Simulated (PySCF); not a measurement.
Gas-phase reaction: 4 SnHCl₃ ⇌ 3 SnCl₂ + SnH₄ + 6 Cl

Energies from PySCF, thermal terms from the rigid-rotor harmonic-oscillator model, ideal gas at 1 bar. † marks an energy on the PBE0/def2-TZVP geometry and frequencies. CCSD(T) freezes the core. Open shells (unrestricted): Cl (multiplicity 2, electronic degeneracy 6); the rest are closed-shell singlets. Spin-orbit splitting is ignored; it lowers the true energy and changes the entropy of Cl. B3LYP is the form with VWN-RPA correlation. Sn: scalar-relativistic def2 core potential, no spin-orbit coupling. SnHCl₃: computed as isolated molecules; such fragments, hydroxides, amides, oligomers or adducts are transient or little studied in the gas. CCSD(T) isn't extrapolated to the basis-set limit; its ΔH°(298 K) is 1474.3 kJ in def2-SVP and 1569.0 kJ in def2-TZVPP. The harmonic model lacks anharmonicity and excited electronic states, which grow with temperature; levels with a mode under 35 cm⁻¹ are left out. Soft modes under 120 cm⁻¹ make the harmonic entropy rough for SnHCl₃, SnCl₂.

```csv
level,"ΔE electronic, kJ","ΔH°(298 K), kJ","ΔS°(298 K), J/K","ΔG°(1000 K), kJ"
B3LYP/def2-TZVP†,1465,1451,773,686
CCSD(T)/def2-TZVPP†,1583,1569,773,804
HF/def2-TZVP†,1201,1187,773,422
M06-2X/def2-TZVP†,1718,1703,773,938
r2SCAN/def2-TZVP†,1655,1641,773,875
ωB97M-V/def2-TZVP†,1662,1647,773,882
```
ΔH° is lowest at HF/def2-TZVP† and highest at M06-2X/def2-TZVP†. No reference value is set beside these.
